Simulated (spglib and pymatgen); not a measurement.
Simulated powder pattern, Co Kα, λ = 1.79026 Å (kinematic, ideal powder, no thermal factors, no anomalous dispersion; the 14 strongest lines at most, above 1 %, up to 2θ = 90°):

```json
[
 {"2θ (°)": "24.89", "I/Imax (%)": "29"},
 {"2θ (°)": "26.23", "I/Imax (%)": "76"},
 {"2θ (°)": "29.99", "I/Imax (%)": "100"},
 {"2θ (°)": "51.01", "I/Imax (%)": "72"},
 {"2θ (°)": "51.06", "I/Imax (%)": "9.8"},
 {"2θ (°)": "62.33", "I/Imax (%)": "19"},
 {"2θ (°)": "69.48", "I/Imax (%)": "27"},
 {"2θ (°)": "70.05", "I/Imax (%)": "7.4"},
 {"2θ (°)": "71.93", "I/Imax (%)": "7.4"},
 {"2θ (°)": "79.26", "I/Imax (%)": "7.2"},
 {"2θ (°)": "80.43", "I/Imax (%)": "10.0"},
 {"2θ (°)": "82.89", "I/Imax (%)": "3.6"},
 {"2θ (°)": "84.63", "I/Imax (%)": "11"},
 {"2θ (°)": "85.79", "I/Imax (%)": "3.1"}
]
```

**Question.** To which candidate does the pattern belong?
(A) Li3PO4, Pmn2₁ (No. 31), a = 6.0575 Å, b = 5.2020 Å, c = 4.8134 Å, α = β = γ = 90.00°
(B) LiAuF6, R-3, hexagonal axes (No. 148), a = b = 4.9380 Å, c = 13.5589 Å, α = β = 90.00°, γ = 120.00°
(C) Li2CeP2, P-3m1 (No. 164), a = b = 4.1542 Å, c = 6.6445 Å, α = β = 90.00°, γ = 120.00°
(D) LiPF6, R-3, hexagonal axes (No. 148), a = b = 4.8025 Å, c = 12.4613 Å, α = β = 90.00°, γ = 120.00°

**Answer.** D, LiPF6, R-3, hexagonal axes (No. 148), a = b = 4.8025 Å, c = 12.4613 Å, α = β = 90.00°, γ = 120.00°

Other candidates: LiAuF6, DFT-relaxed, Materials Project mp-1079483; Li2CeP2, DFT-relaxed, Materials Project mp-9912; Li3PO4, DFT-relaxed, Materials Project mp-13725.

Coordinates from mp-9143 of the Materials Project (computed, not measured). (spglib and pymatgen; tolerance 0.01 Å.)
